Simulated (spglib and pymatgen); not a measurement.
TlHPd3: one structure

This cell was written in a non-standard basis with a shifted origin.

```
TlHPd3
1.0
    5.34433    -2.02185    -0.96790
   -1.18098     5.60522    -0.87940
    2.76103    -2.06709     2.21295
H Pd Tl
1 3 1
Direct
  0.52020   0.89110   0.53215
  0.02020   0.89110   0.03215
  0.52020   0.89110   0.03215
  0.52020   0.39110   0.03215
  0.02020   0.39110   0.03215
```

**Question.** Reduce this cell to its standard setting and name the space group.

**Answer.** Cubic, point group m-3m, Pearson symbol cP5, anti-perovskite structure; the primitive cell holds 5 atoms. Sites, in one of the equivalent choices of origin:

Space group Pm-3m (No. 221); a = 4.0980 Å, b = 4.0980 Å, c = 4.0980 Å, α = 90.00°, β = 90.00°, γ = 90.00°

```tsv
atom	site	symmetry	x	y	z
Tl	1a	m-3m	0.0000	0.0000	0.0000
H	1b	m-3m	0.5000	0.5000	0.5000
Pd	3c	4/mm.m	0.0000	0.5000	0.5000
```

Coordinates from mp-1068746 of the Materials Project (computed, not measured). Worked out with spglib and pymatgen to 0.01 Å.
